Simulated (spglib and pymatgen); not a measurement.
Space group P6₃/mmc (No. 194); a = b = 5.617 Å, c = 6.972 Å, α = β = 90.00°, γ = 120.00°

```json
[
 {"atom": "Pr", "site": "2d", "symmetry": "-6m2", "x": "0.6667", "y": "0.3333", "z": "0.2500"},
 {"atom": "Pr", "site": "2a", "symmetry": "-3m.", "x": "0.0000", "y": "0.0000", "z": "0.0000"},
 {"atom": "Tl", "site": "2c", "symmetry": "-6m2", "x": "0.3333", "y": "0.6667", "z": "0.2500"}
]
```

Problem. What layers does a cut along (001) meet, and what is the surface unit cell?

Solution. Surface mesh 5.617 Å × 5.617 Å, angle 120.0°, area 27.32 Å². The stacking repeats (up to a lateral shift) every 6.972 Å. Layers (atoms within 0.1 Å grouped), per mesh:

```json
[
 {"layer": "1", "height (Å)": "0.00", "atoms": "Pr", "gap to next (Å)": "1.74"},
 {"layer": "2", "height (Å)": "1.74", "atoms": "Pr Tl", "gap to next (Å)": "1.74"},
 {"layer": "3", "height (Å)": "3.49", "atoms": "Pr", "gap to next (Å)": "1.74"},
 {"layer": "4", "height (Å)": "5.23", "atoms": "Pr Tl", "gap to next (Å)": "1.74"}
]
```

Structure: Materials Project mp-12600, relaxed with DFT. Analysis: spglib and pymatgen, 0.01 Å.
